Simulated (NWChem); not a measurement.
Molecule: CHF2NOSi; SMILES N1=CO[Si]1(F)F

```xyz
7

F     -0.0269     1.2739     1.2773
Si    -0.0674     0.3247     0.0000
F     -0.0269     1.2739    -1.2773
N     -1.0998    -1.0880     0.0000
C      0.0255    -1.7069     0.0000
O      1.1392    -0.9024     0.0000
H      0.2021    -2.7923     0.0000
```
Atoms are numbered in this order, from 1.

All runs: NWChem. Structure relaxed at the PBE0/def2-SVP level. GIAO values for the isolated, static molecule; σ is the absolute isotropic shielding, δ = σ(reference) − σ with the isolated reference molecule computed at the same levels (13C: tetramethylsilane, 19F: trichlorofluoromethane, 1H: tetramethylsilane, 15N: ammonia, 17O: water, 29Si: tetramethylsilane).

```tsv
level	δ F1 (ppm)	δ Si2 (ppm)	δ N4 (ppm)	δ C5 (ppm)	δ O6 (ppm)	δ H7 (ppm)
PBE/pcSseg-1	-157.3	-59.7	288.4	179.8	289.6	8.13
KT2/pcSseg-1	-162.4	-53.2	270.8	171.6	279.3	8.13
LDA (Slater exchange, VWN5)/pcSseg-1	-155.5	-56.2	305.1	186.2	305.3	8.12
```
